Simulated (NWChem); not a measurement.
System: C$_{3}$H$_{3}$ClF$_{2}$; SMILES FC1(C[C@H]1Cl)F

```xyz
9

F     -0.2252     1.9978     0.7176
C      0.0494     0.9074    -0.0345
F      1.3502     0.8871    -0.3780
C     -0.9708     0.4035    -0.9994
C     -0.6532    -0.3737     0.2891
Cl     0.2068    -1.9088     0.2079
H     -1.9484     0.9067    -1.0607
H     -0.5842    -0.0241    -1.9374
H     -1.4019    -0.3416     1.0968
```
Atoms are numbered in this order, from 1.

Results from NWChem. Geometry: optimised at PBE-D3(BJ)/def2-SVP. Level: PBE0/def2-SVP with SMD (1 M gas to 1 M solution), gas-phase geometry.

For solvent anisole:

| Item | Result |
|---|---|
| cavity-dispersion-structure term (kcal/mol) | -1.0 |
| dipole in solution (D) | 2.54 |

**Question.** How do the values read with solvent dimethyl sulfoxide instead?

**Answer.** The cavity-dispersion-structure term (kcal/mol) comes out as 0.5. The dipole in solution (D) is 2.70.
